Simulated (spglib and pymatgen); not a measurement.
A powder of K$_{2}$NaDyCl$_{6}$ is cubic.

Simulated powder pattern, Co Kα, λ = 1.79026 Å (kinematic, ideal powder, no thermal factors, no anomalous dispersion; the 18 strongest lines at most, above 1 %, up to 2θ = 90°):

```csv
2θ (°),I/Imax (%)
16.62,91
19.22,77
27.31,81
32.14,51
33.61,12
39.01,100
42.67,21
43.84,39
48.27,37
51.41,22
56.35,64
59.18,22
60.11,19
63.73,16
70.66,21
73.18,12
77.31,19
79.75,12
```

Question: Assign Miller indices and find the cell.

Answer: With 1/d² = (h² + k² + l²)/a², the values of sin²θ stand in the ratios 3 : 4 : 8 : 11 : 12 : 16 : 19 : 20 : 24 : 27 : 32 : 35 : 36 : 40 : 48 : 51 : 56 : 59. Centring F, a = 10.7242 Å, b = 10.7242 Å, c = 10.7242 Å, α = 90.00°, β = 90.00°, γ = 90.00°. Lines: 16.62° (111), 19.22° (200), 27.31° (220), 32.14° (311), 33.61° (222), 39.01° (400), 42.67° (331), 43.84° (420), 48.27° (422), 51.41° (511)+(333), 56.35° (440), 59.18° (531), 60.11° (442)+(600), 63.73° (620), 70.66° (444), 73.18° (551)+(711), 77.31° (642), 79.75° (731)+(553). The structure behind the pattern has space group Fm-3m (No. 225); the lines alone need not fix it.

Coordinates from mp-1111648 of the Materials Project (computed, not measured). (spglib and pymatgen; tolerance 0.01 Å.)
